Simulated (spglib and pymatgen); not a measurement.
```cif
data_Na4O8Sm4
_chemical_formula_sum 'Na4 Sm4 O8'
_space_group_name_H-M_alt 'I41/amd :1'
_space_group_IT_number 141
_space_group_name_Hall 'I 4bw 2bw -1bw'
_cell_length_a 4.68580
_cell_length_b 4.68580
_cell_length_c 10.68511
_cell_angle_alpha 90.000
_cell_angle_beta 90.000
_cell_angle_gamma 90.000
loop_
_atom_site_label
_atom_site_type_symbol
_atom_site_symmetry_multiplicity
_atom_site_Wyckoff_symbol
_atom_site_fract_x
_atom_site_fract_y
_atom_site_fract_z
_atom_site_occupancy
Na1 Na 4 b 0.00000 0.00000 0.50000 1
Sm1 Sm 4 a 0.00000 0.00000 0.00000 1
O1 O 8 e 0.00000 0.00000 0.22074 1
```

Problem. How many optical modes are there at Γ, of which symmetry, and which show in IR and Raman spectra?

Solution. Point group 4/mmm, 8 atoms in the primitive cell, 24 modes. Γ = A1g + 3B1g + 4Eg + 3A2u + B2u + 4Eu. Acoustic: A2u + Eu. IR active: 2A2u + 3Eu. Raman active: A1g + 3B1g + 4Eg. Silent: B2u. (Labels as in phonopy's character tables, standard setting.)

Structure: Materials Project mp-754027, relaxed with DFT. Worked out with spglib and pymatgen to 0.01 Å.
